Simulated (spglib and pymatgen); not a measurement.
This cell was written in a non-standard basis with a shifted origin.

```
CrBr2
1.0
   -3.74467    -1.83106     0.00000
   -0.72685    -3.66211     6.46594
   -4.47152    -1.83106     6.46594
Br Cr
2 1
Cartesian
 -4.66612  -2.25002   5.90554
 -7.23737  -5.91214   9.35537
 -1.84365  -2.25002   4.39749
```

### Question
Determine the space group and list the independent atoms.

### Answer
Monoclinic, point group 2/m, Pearson symbol mS6; the primitive cell holds 3 atoms. Sites, in one of the equivalent choices of origin:

Space group C2/m (No. 12); a = 7.489 Å, b = 3.662 Å, c = 6.507 Å, α = γ = 90.00°, β = 96.41°

```csv
atom,site,symmetry,x,y,z
Cr,2a,2/m,0.0000,0.0000,0.0000
Br,4i,m,0.1458,0.5000,0.2332
```

The structure is the DFT-relaxed one (GGA, GGA+U or r2SCAN) of Materials Project entry mp-567624. By spglib and pymatgen, symprec 0.01 Å.
